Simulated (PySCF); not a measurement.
Gas-phase reaction: 3 SF₆ + 2 SF = 5 SF₄

Energies from PySCF (xtb for GFN2), thermal terms from the rigid-rotor harmonic-oscillator model, ideal gas at 1 bar. The comparison is the NASA 1993 polynomial table, which mixes measured and estimated data. † marks an energy on the PBE0/def2-TZVP geometry and frequencies; other levels use their own. MP2 and CCSD(T) freeze the core. 6-31G* has spherical d functions here. Open shells (unrestricted): SF (multiplicity 2); the rest are closed-shell singlets. GFN2 has no spin-polarisation term. Spin-orbit splitting is ignored; it lowers the true energy and changes the entropy of SF. B3LYP is the form with VWN-RPA correlation. MP2 isn't extrapolated to the basis-set limit. CCSD(T) isn't extrapolated to the basis-set limit. The table's entry may be an old estimate for SF, SF₄ (not checked at source).

| level | ΔH°(298 K), kJ |
|---|---|
| table | -180.3 |
| B3LYP/6-31G* | -213.2 |
| BLYP/def2-TZVP† | ? |
| CCSD(T)/def2-SVP† | ? |
| GFN2-xTB | -514.1 |
| HF/def2-TZVP† | ? |
| M06-2X/def2-TZVP† | -171.9 |
| MP2/def2-SVP† | -39.6 |
| MP2/def2-TZVPP† | ? |

Task: Complete the blanks.

Result: 
- BLYP/def2-TZVP†, ΔH°(298 K), kJ: -426.9
- CCSD(T)/def2-SVP†, ΔH°(298 K), kJ: -46.8
- HF/def2-TZVP†, ΔH°(298 K), kJ: 68.7
- MP2/def2-TZVPP†, ΔH°(298 K), kJ: -161.3
